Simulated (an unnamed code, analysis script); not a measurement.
Computed results, one entry a study.

```xyz
4
Lattice="3.740 0.000 0.000 0.000 3.503 0.000 0.000 0.000 18.310" Properties=species:S:1:pos:R:3 subject="VCl2O monolayer: spin spirals and exchange" method="PBE with U = 3.2 eV on V d (ortho-atomic projectors), PAW set soft_1; spin spirals by the generalised Bloch theorem, no spin–orbit coupling (and 2 further levels or steps)" program="unnamed code and analysis script 1" settings_of_one_run="cutoff 420 eV, 8×8×1 k-mesh, Fermi-Dirac occupations, smearing width 0.05 eV, cone angle 30 °, directions locked on, wavevectors 7, starting moments 0.81 0 0 0 μB" notes="The program’s warnings: magnetization residual over threshold and symmetry auto disabled. No spin model is given, since a fit of a few shells misses single points by over 4 % of their range. The cell was taken as built, with atoms unrelaxed." highest_frozen_magnon_on_the_path="30.3 meV" lowest_point_of_the_path="q = 0" highest_point="1.89 meV a magnetic atom"
V     0.232    0.000    9.155
Cl    0.017    1.752    7.500
Cl    0.017    1.752   10.810
O     1.921    0.000    9.155
```

Measured cost of this study's runs, whether or not they are used above (unnamed code, VCl2O, 4 atoms, cutoff 420 eV), on shared hosts:

| run | level | k-mesh | hardware | runs | wall time |
| --- | --- | --- | --- | --- | --- |
| SCF | PBE+U, spin-polarised | 5×6×1 | 4 threads of Arm Neoverse V1 | 1 | 7.2 s |
| SCF, from a saved state | PBE+U, spin spiral | 8×8×1 | 2 threads of Arm Neoverse V1 | 7 | 3.1 to 4.3 min each |

Each time is that of one step. Some steps read the files of earlier runs, which need not all be listed here.

[Logs and program files are shortened in this print: banners, set-up blocks, solver, clock and traceback lines can be left out without a mark of their own.]

[Logs are printed without paths, hosts, clocks, repeated set-up lines and the standing remarks that a program may print on its own settings, such as how far it seeks lower states.]

[Hosts, paths, dates, database ids (printed as entryN), source tags and the programs' standing remarks are cut or masked in the printed files.]
